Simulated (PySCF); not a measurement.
Gas-phase reaction: ZrCl2(OH)2 + O2 = ZrO2 + 2 HOCl

Energies from PySCF, thermal terms from the rigid-rotor harmonic-oscillator model, ideal gas at 1 bar. † marks an energy on the PBE0/def2-TZVP geometry and frequencies; other levels use their own. MP2 freezes the core. Open shells (unrestricted): O2 (multiplicity 3); the rest are closed-shell singlets. Zr: scalar-relativistic def2 core potential, no spin-orbit coupling. ZrCl2(OH)2: computed as isolated molecules; such fragments, hydroxides, amides, oligomers or adducts are transient or little studied in the gas. MP2 isn't extrapolated to the basis-set limit.

```
level               ΔH°(298 K), kJ
------------------  --------------
M06-2X/def2-TZVP†              ___
MP2/def2-SVP†                  762
PBE/def2-TZVP†                 ___
PBE0/def2-QZVP†                ___
PBE0/def2-SVP†                 811
PBE0/def2-TZVP                 ___
r2SCAN/def2-TZVP†              745
ωB97M-V/def2-TZVP†             740
```

Question: Fill in the missing entries.

Answer: 
- M06-2X/def2-TZVP†, ΔH°(298 K), kJ: 744
- PBE/def2-TZVP†, ΔH°(298 K), kJ: 670
- PBE0/def2-QZVP†, ΔH°(298 K), kJ: 724
- PBE0/def2-TZVP, ΔH°(298 K), kJ: 732
